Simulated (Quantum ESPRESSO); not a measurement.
**Electric field gradients in Cs2RbYCl6 (changed cell)**

```
Cs2RbYCl6
1.0
    0.00000     5.84500     5.67138
    5.84500     0.00000     5.67138
    5.84500     5.84500     0.00000
Cs Rb Y Cl
2 1 1 6
Direct
  0.75000   0.75000   0.75000
  0.25000   0.25000   0.25000
  0.50000   0.50000   0.50000
  0.00000   0.00000   0.00000
  0.77311   0.22689   0.22689
  0.22689   0.77311   0.77311
  0.22689   0.77311   0.22689
  0.77311   0.22689   0.77311
  0.23013   0.23013   0.76987
  0.76987   0.76987   0.23013
```
The cell was made here from a computed Materials Project entry: strained by -2 % along the cube axis and by +1 % across it, atoms relaxed (PBE without dispersion, pw.x of a modified build of Quantum ESPRESSO, symmetry kept). The parent is Cs2RbYCl6 in Fm-3m; whether this form has been observed was not checked. Stability against distortions was not tested. The run has no spin polarisation.

Computed: field gradients by PBE PAW (JTH datasets; density from pw.x of Quantum ESPRESSO, gradients reconstructed from it by a script), 25 Ha, k-mesh 4×4×4 through Γ.

```tsv
site	site symmetry	Vzz (10²¹ V/m²)	η_Q	∣C_Q∣ (MHz)
Cs (atoms 1, 2)	-4m2	under 0.2	–	under 0.016 (¹³³Cs)
Rb (atom 3)	4/mmm	-1.98	0.00	13.2 (⁸⁵Rb)
Y (atom 4)	4/mmm	-1.84	0.00	–
Cl1 (atoms 5, 6, 7, 8)	m2m	3.12	0.13	6.16 (³⁵Cl)
Cl2 (atoms 9, 10)	4mm	2.51	0.00	4.96 (³⁵Cl)
```

Quadrupole moments taken as inputs (sizes, barn, from the tables of PySCF and pymatgen): ¹³³Cs 0.00343, ⁸⁵Rb 0.276, ³⁵Cl 0.0817.

Convention: |Vzz| is the largest principal value, η_Q = (Vxx − Vyy)/Vzz, |C_Q| = |eQVzz/h|. Cores are frozen. Against all-electron runs on small test molecules, this scheme's |Vzz| missed by −3 to −9 % on Cl. Rb, Y had no test against all-electron runs.
